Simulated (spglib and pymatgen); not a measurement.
Film: La3In4Ge, I4/mcm (No. 140), a = b = 8.6770 Å, c = 12.1620 Å, α = β = γ = 90.00°.

Substrate: CaF2, Fm-3m (No. 225), a = b = c = 5.5160 Å, α = β = γ = 90.00°; face (001).

Q: Find a small coincidence cell for low-index faces of La3In4Ge on CaF2 (001), and its misfit.

A: One answer among several that fit: lattice matching after Zur and McGill, cells up to 250 Å², about 3 % in length and 1 % in angle, strain as put on the film; geometry alone, chemistry at the interface ignored.

```
film face  film meshes  substrate meshes  area (Å²)  side 1 (Å)  side 2 (Å)  angle (°)  strain 1 (%)  strain 2 (%)
---------  -----------  ----------------  ---------  ----------  ----------  ---------  ------------  ------------
(001)                1                 5       76.1        8.72        8.72       90.0          +0.5          +0.5
(100)             none                 –          –           –           –          –             –             –
(110)                1                 5       76.1        8.72        8.72       90.0          +1.0          +1.0
(101)             none                 –          –           –           –          –             –             –
```

CaF2: The structure is the DFT-relaxed one (GGA, GGA+U or r2SCAN) of Materials Project entry mp-2741.

Coordinates from mp-1189294 of the Materials Project (computed, not measured). Analysis: spglib and pymatgen, 0.01 Å.
